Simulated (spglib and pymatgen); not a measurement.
Dy$_{3}$(CuGe)$_{4}$: one structure

```cif
data_Cu8Dy6Ge8
_chemical_formula_sum 'Dy6 Cu8 Ge8'
_space_group_name_H-M_alt 'Immm'
_space_group_IT_number 71
_space_group_name_Hall '-I 2 2'
_cell_length_a 4.17053
_cell_length_b 6.60763
_cell_length_c 13.84108
_cell_angle_alpha 90.000
_cell_angle_beta 90.000
_cell_angle_gamma 90.000
loop_
_atom_site_label
_atom_site_type_symbol
_atom_site_symmetry_multiplicity
_atom_site_Wyckoff_symbol
_atom_site_fract_x
_atom_site_fract_y
_atom_site_fract_z
_atom_site_occupancy
Dy1 Dy 4 i 0.00000 0.00000 0.13069 1
Dy2 Dy 2 d 0.00000 0.50000 0.00000 1
Cu1 Cu 8 l 0.00000 0.18894 0.33120 1
Ge1 Ge 4 j 0.00000 0.50000 0.21663 1
Ge2 Ge 4 h 0.50000 0.19108 0.00000 1
```

### Question
Compute the powder pattern for Cu Kα radiation (λ = 1.54184 Å).

### Answer
Simulated powder pattern, Cu Kα, λ = 1.54184 Å (kinematic, ideal powder, no thermal factors, no anomalous dispersion; the 30 strongest lines at most, above 1 %, up to 2θ = 90°):

```json
[
 {"2θ (°)": "22.26", "I/Imax (%)": "5.5", "hkl": "(101)"},
 {"2θ (°)": "23.52", "I/Imax (%)": "8.5", "hkl": "(013)"},
 {"2θ (°)": "26.99", "I/Imax (%)": "12", "hkl": "(020)"},
 {"2θ (°)": "28.40", "I/Imax (%)": "9.9", "hkl": "(112)"},
 {"2θ (°)": "35.15", "I/Imax (%)": "27", "hkl": "(015)"},
 {"2θ (°)": "35.26", "I/Imax (%)": "90", "hkl": "(121)"},
 {"2θ (°)": "36.37", "I/Imax (%)": "100", "hkl": "(114)"},
 {"2θ (°)": "39.05", "I/Imax (%)": "16", "hkl": "(006)"},
 {"2θ (°)": "39.92", "I/Imax (%)": "12", "hkl": "(123)"},
 {"2θ (°)": "43.39", "I/Imax (%)": "37", "hkl": "(200)"},
 {"2θ (°)": "45.64", "I/Imax (%)": "28", "hkl": "(033)"},
 {"2θ (°)": "48.11", "I/Imax (%)": "10", "hkl": "(125)"},
 {"2θ (°)": "53.14", "I/Imax (%)": "8.1", "hkl": "(035)"},
 {"2θ (°)": "54.03", "I/Imax (%)": "7.9", "hkl": "(134)"},
 {"2θ (°)": "55.64", "I/Imax (%)": "6.8", "hkl": "(040)"},
 {"2θ (°)": "57.02", "I/Imax (%)": "13", "hkl": "(215)"},
 {"2θ (°)": "58.75", "I/Imax (%)": "12", "hkl": "(127)"},
 {"2θ (°)": "59.78", "I/Imax (%)": "9.0", "hkl": "(206)"},
 {"2θ (°)": "60.40", "I/Imax (%)": "5.2", "hkl": "(028)"},
 {"2θ (°)": "60.67", "I/Imax (%)": "7.6", "hkl": "(141)"},
 {"2θ (°)": "64.59", "I/Imax (%)": "6.3", "hkl": "(109)"},
 {"2θ (°)": "64.80", "I/Imax (%)": "19", "hkl": "(233)"},
 {"2θ (°)": "70.94", "I/Imax (%)": "6.9", "hkl": "(235)"},
 {"2θ (°)": "73.08", "I/Imax (%)": "6.0", "hkl": "(240)"},
 {"2θ (°)": "73.17", "I/Imax (%)": "5.2", "hkl": "(138)"},
 {"2θ (°)": "73.50", "I/Imax (%)": "5.3", "hkl": "(1 1 10)"},
 {"2θ (°)": "74.34", "I/Imax (%)": "9.9", "hkl": "(321)"},
 {"2θ (°)": "75.02", "I/Imax (%)": "12", "hkl": "(314)"},
 {"2θ (°)": "77.25", "I/Imax (%)": "5.0", "hkl": "(228)"},
 {"2θ (°)": "81.27", "I/Imax (%)": "14", "hkl": "(154)"}
]
```

Coordinates from mp-22039 of the Materials Project (computed, not measured). Worked out with spglib and pymatgen to 0.01 Å.
